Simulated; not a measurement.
# Is TaCuSn in the AlB2 type a stable metal?, part 3 of 3

The plan: relax TaCuSn in the AlB2 type, check its phonons, and, if the lattice is stable, compute its Eliashberg function and ρ(T).

DFT LDA, scalar-relativistic, plane waves, PAW; PAW set soft_1.

So far, highest frequency, solved or plainly interpolated (cm⁻¹): step 5 (phonons by linear response: q 2×2×2, k 4×4×6) 241. Also lowest on path (cm⁻¹): step 5 -45.1. The relaxed cell has a = 4.383, c = 2.933 Å (conventional setting).

The structure was built from a prototype and need not be the compound's stable phase.

**6. Lattice stability: q 3×3×2, k 6×6×8**

An imaginary mode on so few k-points may come from the sampling, so the phonons are repeated with another q and k mesh.

input.yaml

```yaml
crystal:
  lattice:
    - [4.3834703707, 0.0, 0.0]
    - [-2.1917351854, 3.7961966977, 0.0]
    - [0.0, 0.0, 2.932589773]
  atoms:
    - { symbol: Ta, position: [0.0, 0.0, 0.0] }
    - { symbol: Sn, position: [0.3333333333, 0.6666666667, 0.5] }
    - { symbol: Cu, position: [0.6666666667, 0.3333333333, 0.5] }
kpoints:
  mp_grid: { grid: [6, 6, 8] }
hamiltonian:
  xc: lda
  pseudopotentials: { kind: paw, paw: { folder: soft_1 }, xc_functional: pbe }
scf:
  occupations: { method: methfessel_paxton, width: 0.2 }
output:
  eigenvalues: true
phonons:
  method: dfpt
  qmesh: [3, 3, 2]
  temperatures: { t_max: 1000, t_step: 50 }
  qpath:
    path:
      - [[0.0, 0.0, 0.0], [0.5, 0.0, 0.0], [0.33333333, 0.33333333, 0.0], [0.0, 0.0, 0.0], [0.0, 0.0, 0.5], [0.5, 0.0, 0.5], [0.33333333, 0.33333333, 0.5], [0.0, 0.0, 0.5]]
      - [[0.5, 0.0, 0.5], [0.5, 0.0, 0.0]]
      - [[0.33333333, 0.33333333, 0.5], [0.33333333, 0.33333333, 0.0]]
    npoints: 10
```

Launch:

```sh
$ dft run input.yaml --threads 4 --pin off --max-ram 12288MiB --backend cpu --events-out ev --progress --plain --runs-dir out
```

Numbers of over 12 decimals in the logs are rounded to 6 here.

The log of the run:

```text
[...]
Crystal: 3 atoms, lattice volume = 48.800 Å³
Basis set: ecut = 420 eV, 963 PW (Γ), exchange–correlation on 60×60×40 points (8 copies of the dense FFT grid, shifted against one another)
Bands: 28, of which v1, the nominal top of the filled ones, is band 23 counted from 1 (22 counted from 0)
Symmetry: 12 space group operations
k-points: 35 of 288 (time reversal used)
[...]
SCF iter   1: F=—  HF=-22124.571861 eV  |F-HF|=—  |Δ(HF+E_count)|=         —  Δρ=5.50e-1  dr2=1.27e2  ethr=3.10e-3  ⟨swp⟩=5.1  Hψ=3493  notcnv=0
[...]
SCF iter  13: F=-22118.140495 eV  HF=-22118.140495 eV  |F-HF|=3.64e-12  |Δ(HF+E_count)|=   1.62e-9  S|Δr|=    0.00e0  Δρ=1.49e-7  dr2=6.76e-12  ethr=1.00e-12  ⟨swp⟩=6.5  Hψ=5427  notcnv=0
SCF 1 converged in 13 iterations: F = -22118.140495 eV  dr2 = 6.76e-12
[...]
SCF iter   4: F=-22118.140495 eV  HF=-22118.140495 eV  |F-HF|=3.64e-12  |Δ(HF+E_count)|=  1.09e-11  S|Δr|=    0.00e0  Δρ=1.04e-7  dr2=5.07e-12  ethr=1.00e-12  ⟨swp⟩=3.1  Hψ=2211  notcnv=0
SCF 2 converged in 4 iterations: F = -22118.140495 eV  dr2 = 5.07e-12
[...]
SCF converged after 13 iterations
[...]
Free energy (F): -22118.140495 eV
[...]
Internal energy: -22118.137634 eV  (E = F + TS)
E sigma→0 (E₀):  -22118.139780 eV
Entropy (-TS):   -0.002861 eV (-0.954 meV/atom)
Fermi energy:    17.605659 eV
Step filling:    the computed levels leave a gap of 0.0115 eV = 0.1 smearing widths at the electron count; against every level under it full and every level over it empty, smearing changes F+E_penalty+E_count by -3.498 meV and its σ→0 estimate by -2.783 meV
[...]
--- Band table (eV; the first three rows and the last of 35) ---
  k-point 0: bands = [... 19 lower, 14.6600, 14.6600, 15.1121, 18.0625, 20.0651, 20.0651, 20.2565, 20.2565, ... 1 higher]
  k-point 1: bands = [... 19 lower, 15.0020, 15.0020, 15.5961, 18.2034, 18.5795, 18.5795, 21.0862, 21.8760, ... 1 higher]
  k-point 2: bands = [... 19 lower, 15.7844, 15.7844, 16.1261, 17.3611, 17.3611, 18.4915, 19.5556, 22.4514, ... 1 higher]
  k-point 34: bands = [... 19 lower, 14.4232, 15.1668, 15.6057, 15.9747, 18.1847, 19.7821, 19.7823, 20.1575, ... 1 higher]
[...]
ASR residual: 1.233e-4 → 0.000e0 eV/Å²; symmetrization residual: 8.173e-6 eV/Å²
  ASR residual per site (eV/Å²): 5.05e-5 1.23e-4 4.71e-5
  Γ frequencies (cm⁻¹): 0.00 0.00 0.00 57.25 117.99 149.23 149.23 225.72 225.72
--- Phonons (arbitrary-q DFPT): 6 irreducible q on the 3×3×2 mesh ---
[...]
interpolated dispersion: 93 rows × 9 modes
[...]
```

It took 2.6 min on 4 threads of Arm Neoverse V1, shared host; peak memory 0.72 GiB.

This step gave:

```
share of imaginary modes in the plain interpolation between solved wavevectors : 0.0402
highest frequency, solved or plainly interpolated                              : 240.3 cm⁻¹
```

Solved on the 3×3×2 mesh alone; all other wavevectors are interpolated. The phonon branches at the labelled points (cm⁻¹):

| point | branch 1 | branch 2 | branch 3 | branch 4 | branch 5 | branch 6 | branch 7 | branch 8 | branch 9 |
| --- | --- | --- | --- | --- | --- | --- | --- | --- | --- |
| Γ | 0 | 0 | 0 | 57 | 118 | 149 | 149 | 226 | 226 |
| halfway | 31 | 51 | 64 | 85 | 113 | 132 | 136 | 221 | 234 |
| M | 55 | 64 | 81 | 90 | 103 | 109 | 156 | 206 | 240 |
| halfway | 47 | 66 | 82 | 86 | 100 | 104 | 170 | 204 | 238 |
| K | 41 | 68 | 75 | 87 | 94 | 104 | 188 | 196 | 235 |
| halfway | 32 | 57 | 65 | 94 | 112 | 119 | 142 | 220 | 234 |
| Γ | 0 | 0 | 0 | 57 | 118 | 149 | 149 | 226 | 226 |
| halfway | 28 | 73 | 73 | 103 | 146 | 146 | 158 | 224 | 224 |
| A | -36 | 116 | 116 | 134 | 134 | 135 | 197 | 223 | 223 |
| halfway | -34 | 100 | 109 | 115 | 134 | 156 | 202 | 214 | 226 |
| L | -44 | 94 | 102 | 106 | 129 | 157 | 205 | 212 | 229 |
| halfway | -47 | 82 | 93 | 122 | 128 | 162 | 199 | 207 | 235 |
| H | -51 | 74 | 92 | 114 | 141 | 171 | 185 | 208 | 238 |
| halfway | -35 | 93 | 110 | 114 | 132 | 160 | 203 | 209 | 229 |
| A | -36 | 116 | 116 | 134 | 134 | 135 | 197 | 223 | 223 |
| jump to L | -44 | 94 | 102 | 106 | 129 | 157 | 205 | 212 | 229 |
| halfway | 35 | 76 | 84 | 107 | 118 | 149 | 170 | 208 | 235 |
| M | 55 | 64 | 81 | 90 | 103 | 109 | 156 | 206 | 240 |
| jump to H | -51 | 74 | 92 | 114 | 141 | 171 | 185 | 208 | 238 |
| halfway | 16 | 70 | 82 | 85 | 123 | 166 | 186 | 188 | 236 |
| K | 41 | 68 | 75 | 87 | 94 | 104 | 188 | 196 | 235 |

The phonon branches as a text plot (rows in cm⁻¹):

```
    234 | **************              ********    ***************
    222 |****        *****************        ****
    210 |    ****  **               ***********   ********
    198 |        **             ******  *   * *****       **  ***
    186 |         *           **         ***       **     *******
    174 |        * *                      **         *    ***
    161 |      **   *        *      ******  ***   *   ****   *
    149 |*   **      *  ******     *           *   ***
    137 | ***         **   *  ********   ***  ****    *   **  *
    125 |   *         *   *   **  **  ***   ** *  ***       ** *
    113 |*******     *****      *****  * *** ***** ********   * *
    101 |    *********       ***   *****    ****  **  **** *   **
     89 |   ********        *          *******    ****   *****  *
     76 |  * ******** *    * *           ***        *** *********
     64 | **************    *                          ***   * **
     52 |** *****     * ***                           * **
     40 |  **    ***** *   **                        *        ***
     28 | **          *   *  *
     16 |**            ** *                         *        *
      4 |*              **
     -8 |
    -21 |                     *                    *        *
    -33 |                      *******       *****         *
    -45 |                             *******     *       *
         Γ    M   K      Γ       A     L  H     A|L     M|H     K
```

Lowest modes at the softest wavevector of the mesh. Modes at q = (0.333, 0.333, 0.500), with each element's share of the kinetic energy (negative means imaginary):

| mode | frequency (cm⁻¹) | Ta % | Sn % | Cu % |
| --- | --- | --- | --- | --- |
| 1 | -50.9 | 8 | 0 | 92 |
| 2 | 74.1 | 22 | 53 | 26 |
| 3 | 91.6 | 79 | 21 | 0 |
| 4 | 113.7 | 92 | 0 | 8 |
| 5 | 140.6 | 70 | 3 | 27 |
| 6 | 170.6 | 0 | 100 | 0 |

Displacements in mode 1 (-50.9 cm⁻¹), the largest set to 1, in the home cell (x, y, z of the real part, then of the imaginary part):
```
Ta1 -0.11 -0.06  0.00 -0.06  0.11  0.00
Sn2  0.00  0.00  0.00  0.00  0.00  0.00
Cu3  0.00  0.00 -1.00  0.00  0.00  0.00
```

Displacements in mode 2 (74.1 cm⁻¹), the largest set to 1, in the home cell (x, y, z of the real part, then of the imaginary part):
```
Ta1  0.00  0.00 -0.74  0.00  0.00  0.00
Sn2  0.00 -1.00  0.00 -1.00  0.00  0.00
Cu3  0.82  0.48  0.00 -0.48  0.82  0.00
```

The modes has structure finer than the step of the table below, so its rows give means over 10 cm⁻¹, whole bins alone (the curve runs from -60.6 to 257 cm⁻¹). Peaks (cm⁻¹: height): Cu -34.6: 0.0155, 43.4: 0.0159, 65.4: 0.0246, 157.4: 0.0188, 209.4: 0.0237, 235.4: 0.0451; Sn 75.4: 0.0224, 111.4: 0.0174, 155.4: 0.0191, 205.4: 0.0280, 235.4: 0.0394; Ta 45.4: 0.0118, 101.4: 0.0427, 127.4: 0.0344.

Phonopy on the run's constants, 15x15x19 mesh, Gaussian sigma 2.3 cm⁻¹. Modes against wavenumber; means over each step; values in 1/cm⁻¹/cell:

| wavenumber (cm⁻¹) | Cu | Sn | Ta |
| --- | --- | --- | --- |
| -50 | 0.00284 | 3.4e-6 | 2.1e-4 |
| -40 | 0.0113 | 7.7e-5 | 5.5e-4 |
| -30 | 0.0119 | 1.8e-4 | 3.7e-4 |
| -20 | 0.00609 | 9.8e-5 | 2.0e-4 |
| -10 | 0.00196 | 2.1e-5 | 1.3e-4 |
| 0 | 5.2e-4 | 3.9e-5 | 6.2e-5 |
| 10 | 0.00330 | 1.8e-4 | 3.4e-4 |
| 20 | 0.00454 | 7.3e-4 | 0.00122 |
| 30 | 0.00837 | 0.00161 | 0.00277 |
| 40 | 0.0111 | 0.00412 | 0.00826 |
| 50 | 0.0111 | 0.00521 | 0.00943 |
| 60 | 0.0163 | 0.00652 | 0.00799 |
| 70 | 0.0146 | 0.0166 | 0.0190 |
| 80 | 0.00747 | 0.0191 | 0.0223 |
| 90 | 0.00736 | 0.0167 | 0.0285 |
| 100 | 0.00704 | 0.0139 | 0.0407 |
| 110 | 0.00891 | 0.0158 | 0.0374 |
| 120 | 0.00812 | 0.0126 | 0.0297 |
| 130 | 0.00810 | 0.00967 | 0.0316 |
| 140 | 0.0103 | 0.0129 | 0.0180 |
| 150 | 0.0116 | 0.0142 | 0.0102 |
| 160 | 0.0148 | 0.0159 | 0.00841 |
| 170 | 0.00602 | 0.0120 | 0.00388 |
| 180 | 0.00248 | 0.00876 | 0.00240 |
| 190 | 0.00343 | 0.0106 | 0.00218 |
| 200 | 0.00959 | 0.0220 | 0.00441 |
| 210 | 0.0214 | 0.0226 | 0.00409 |
| 220 | 0.0192 | 0.0154 | 0.00150 |
| 230 | 0.0327 | 0.0267 | 0.00231 |
| 240 | 0.0175 | 0.0155 | 0.00191 |
| 250 | 3.3e-5 | 3.1e-5 | 5.2e-6 |

No LO-TO term; unit eigenvectors of the mass-weighted matrix. The modes at Γ (shares of kinetic energy by element, %):

| mode | frequency (cm⁻¹) | symmetry | Ta % | Sn % | Cu % |
| --- | --- | --- | --- | --- | --- |
| 1 | 0.0 | unnamed | 50 | 33 | 17 |
| 2 | 0.0 | unnamed | 50 | 33 | 17 |
| 3 | 0.0 | unnamed | 50 | 33 | 17 |
| 4 | 57.2 | A2'' | 4 | 17 | 79 |
| 5 | 118.0 | A2'' | 46 | 50 | 3 |
| 6 | 149.2 | E' | 49 | 21 | 30 |
| 7 | 149.2 | E' | 49 | 21 | 30 |
| 8 | 225.7 | E' | 1 | 46 | 52 |
| 9 | 225.7 | E' | 1 | 46 | 52 |

Displacements in mode 4 (57.2 cm⁻¹), the largest set to 1:
```
Ta1  0.00  0.00 -0.13
Sn2  0.00  0.00 -0.34
Cu3  0.00  0.00  1.00
```

Displacements in mode 7 (149.2 cm⁻¹), the largest set to 1:
```
Ta1  0.00  0.75  0.00
Sn2  0.00 -0.61  0.00
Cu3  0.00 -1.00  0.00
```

Among the solved wavevectors the lowest mode, translations apart, is -50.9 cm⁻¹, imaginary.

**7. Phonons: Fermi–Dirac smearing of 0.3 eV**

The phonons are repeated on the same meshes with a wide Fermi–Dirac smearing, to see whether the soft mode comes from sharp features of the Fermi surface.

input.yaml: that of step 6 with these lines changed.

```diff
@@ -15,3 +15,3 @@
 scf:
-  occupations: { method: methfessel_paxton, width: 0.2 }
+  occupations: { method: fermi_dirac, width: 0.3 }
 output:
```

The log of the run:

```text
[...]
band count auto-derived: 30 (N_el = 46.0; filled up to band 23; 28 by the electrons, moments and atoms)
[...]
Crystal: 3 atoms, lattice volume = 48.800 Å³
Basis set: ecut = 420 eV, 963 PW (Γ), exchange–correlation on 60×60×40 points (8 copies of the dense FFT grid, shifted against one another)
Bands: 30, of which v1, the nominal top of the filled ones, is band 23 counted from 1 (22 counted from 0)
Symmetry: 12 space group operations
k-points: 35 of 288 (time reversal used)
[...]
SCF iter   1: F=—  HF=-22125.257202 eV  |F-HF|=—  |Δ(HF+E_count)|=         —  Δρ=5.54e-1  dr2=1.30e2  ethr=3.10e-3  ⟨swp⟩=4.6  Hψ=3745  notcnv=0
[...]
SCF iter  13: F=-22118.411978 eV  HF=-22118.411978 eV  |F-HF|=0.00e0  |Δ(HF+E_count)|=    0.00e0  Δρ=6.74e-8  dr2=1.88e-12  ethr=1.00e-12  ⟨swp⟩=6.1  Hψ=4727  notcnv=0
SCF 1 converged in 13 iterations: F = -22118.411978 eV  dr2 = 1.88e-12
[...]
SCF iter   9: F=-22118.411978 eV  HF=-22118.411978 eV  |F-HF|=3.64e-12  |Δ(HF+E_count)|=  3.64e-12  Δρ=7.97e-9  dr2=2.97e-14  ethr=1.00e-12  ⟨swp⟩=1.0  Hψ=2240  notcnv=0
SCF 2 converged in 9 iterations: F = -22118.411978 eV  dr2 = 2.97e-14
[...]
SCF converged after 13 iterations
Free energy (F): -22118.411978 eV
[...]
Internal energy: -22117.872144 eV  (E = F + TS)
E sigma→0 (E₀):  -22118.142061 eV
Entropy (-TS):   -0.539835 eV (-179.945 meV/atom)
Fermi energy:    17.589008 eV
[...]
--- Band table (eV; the first three rows and the last of 35) ---
  k-point 0: bands = [... 19 lower, 14.6600, 14.6600, 15.1003, 18.0531, 20.0903, 20.0903, 20.2543, 20.2543, ... 3 higher]
  k-point 1: bands = [... 19 lower, 15.0000, 15.0000, 15.5859, 18.1949, 18.5882, 18.5882, 21.0837, 21.8892, ... 3 higher]
  k-point 2: bands = [... 19 lower, 15.7890, 15.7890, 16.1158, 17.3648, 17.3648, 18.4837, 19.5495, 22.4723, ... 3 higher]
  k-point 34: bands = [... 19 lower, 14.4083, 15.1297, 15.5949, 15.9915, 18.1995, 19.7877, 19.8174, 20.1996, ... 3 higher]
[...]
ASR residual: 8.876e-4 → 0.000e0 eV/Å²; symmetrization residual: 2.183e-5 eV/Å²
  ASR residual per site (eV/Å²): 8.88e-4 1.21e-4 4.59e-4
  Γ frequencies (cm⁻¹): 0.00 0.00 0.00 60.22 115.96 149.25 149.25 227.35 227.35
--- Phonons (arbitrary-q DFPT): 6 irreducible q on the 3×3×2 mesh ---
[...]
interpolated dispersion: 93 rows × 9 modes
[...]
```

The job ended after 2.8 min (4 threads; peak memory 0.75 GiB; 11 min of CPU time).

This step gave:

* share of imaginary modes in the plain interpolation between solved wavevectors: 0.0468
* highest frequency, solved or plainly interpolated: 240.1 cm⁻¹

Solved on the 3×3×2 mesh alone; all other wavevectors are interpolated. Phonon branches along the path, in cm⁻¹:

| point | branch 1 | branch 2 | branch 3 | branch 4 | branch 5 | branch 6 | branch 7 | branch 8 | branch 9 |
| --- | --- | --- | --- | --- | --- | --- | --- | --- | --- |
| Γ | 0 | 0 | 0 | 60 | 116 | 149 | 149 | 227 | 227 |
| halfway | 34 | 50 | 66 | 86 | 111 | 131 | 138 | 221 | 234 |
| M | 56 | 66 | 80 | 99 | 99 | 110 | 157 | 205 | 240 |
| halfway | 54 | 68 | 81 | 92 | 96 | 107 | 171 | 204 | 238 |
| K | 56 | 70 | 80 | 85 | 90 | 107 | 189 | 195 | 236 |
| halfway | 37 | 56 | 67 | 95 | 109 | 122 | 142 | 220 | 235 |
| Γ | 0 | 0 | 0 | 60 | 116 | 149 | 149 | 227 | 227 |
| halfway | 16 | 68 | 68 | 103 | 144 | 144 | 157 | 225 | 225 |
| A | -52 | 114 | 114 | 124 | 124 | 134 | 196 | 222 | 222 |
| halfway | -48 | 103 | 107 | 108 | 125 | 153 | 201 | 214 | 225 |
| L | -47 | 89 | 100 | 110 | 123 | 157 | 205 | 209 | 228 |
| halfway | -48 | 86 | 90 | 117 | 126 | 161 | 198 | 206 | 233 |
| H | -50 | 79 | 92 | 110 | 134 | 170 | 184 | 207 | 236 |
| halfway | -48 | 96 | 104 | 113 | 123 | 156 | 202 | 210 | 228 |
| A | -52 | 114 | 114 | 124 | 124 | 134 | 196 | 222 | 222 |
| jump to L | -47 | 89 | 100 | 110 | 123 | 157 | 205 | 209 | 228 |
| halfway | 37 | 77 | 82 | 107 | 115 | 150 | 169 | 206 | 235 |
| M | 56 | 66 | 80 | 99 | 99 | 110 | 157 | 205 | 240 |
| jump to H | -50 | 79 | 92 | 110 | 134 | 170 | 184 | 207 | 236 |
| halfway | 29 | 76 | 84 | 85 | 118 | 166 | 184 | 188 | 236 |
| K | 56 | 70 | 80 | 85 | 90 | 107 | 189 | 195 | 236 |

The phonon branches as a text plot (rows in cm⁻¹):

```
    234 | **************              ********    ***************
    222 |****        *****************        ****
    210 |    ****  **               ***********   ********
    198 |        **             ******  *   * *****       **   **
    185 |         *           **         ***       **     *******
    173 |        * *                      **         *    ***
    161 |      **   *        *      ******  **    **  ****   *
    149 |**  **      *  ******     *          **    **
    137 | ***         **   *  *****      ***    **    *   *   *
    125 |   *                 ***********   ********       **  *
    112 |******************     ****  ** *****************   *  *
    100 |   *****  ***       * *   *****    ****  *   ******  **
     88 |        ***        * *       ********    ***     ****  *
     76 |  * **** *** *    *             ***        *************
     64 |********* ********  *                         ***
     52 | * ********* *     *                         * **    ***
     40 |  **        * *   **                        *
     27 | **          *** *                                  *
     15 |**             * *  *                      *
      3 |*              **
     -9 |                                                   *
    -21 |
    -33 |                     *                    *       *
    -46 |                      ********************       *
         Γ    M   K      Γ       A     L  H     A|L     M|H     K
```

Lowest modes at the softest wavevector of the mesh. Modes at q = (0.000, 0.000, 0.500), with each element's share of the kinetic energy (negative means imaginary):

| mode | frequency (cm⁻¹) | Ta % | Sn % | Cu % |
| --- | --- | --- | --- | --- |
| 1 | -51.6 | 0 | 4 | 96 |
| 2 | 113.7 | 0 | 61 | 39 |
| 3 | 113.7 | 0 | 61 | 39 |
| 4 | 124.0 | 100 | 0 | 0 |
| 5 | 124.0 | 100 | 0 | 0 |
| 6 | 133.8 | 100 | 0 | 0 |

Displacements in mode 1 (-51.6 cm⁻¹), the largest set to 1, in the home cell:
```
Ta1  0.00  0.00  0.00
Sn2  0.00  0.00 -0.14
Cu3  0.00  0.00  1.00
```

Displacements in mode 4 (124.0 cm⁻¹), the largest set to 1, in the home cell:
```
Ta1 0.00 1.00 0.00
Sn2 0.00 0.00 0.00
Cu3 0.00 0.00 0.00
```

Among the solved wavevectors the lowest mode, translations apart, is -51.6 cm⁻¹, imaginary.

**8. Summary of results**

```json
{"phonon run of the rows without a label of their own": "LDA, q 3×3×2, k 6×6×8", "softest mode on the q mesh": "-50.9 cm⁻¹ at q = (0.333, 0.333, 0.5)", "highest frequency, solved or plainly interpolated": "240 cm⁻¹"}
```

What this shows: The lattice is dynamically unstable at this level: a mode at q = (0.333, 0.333, 0.5) is imaginary, 50.9i cm⁻¹, so no harmonic coupling constant or resistivity is defined for this structure. These meshes are coarse, and single modes of a metal can move by tens of cm⁻¹ with the k mesh. The coarser mesh found an imaginary mode at another wavevector, which this mesh lacks. Spin–orbit coupling, left out here, matters for Ta. The phonon runs are not spin-polarised. The PAW files were made for PBE; under other functionals the run regenerates their frozen core. The structure was built by hand as an ordered model, and its stability against other phases was not tested.

[Logs are printed without paths, hosts, clocks, repeated set-up lines and the standing remarks that a program may print on its own settings, such as how far it seeks lower states.]

[Hosts, paths, dates, database ids (printed as entryN), source tags and the programs' standing remarks are cut or masked in the printed files.]
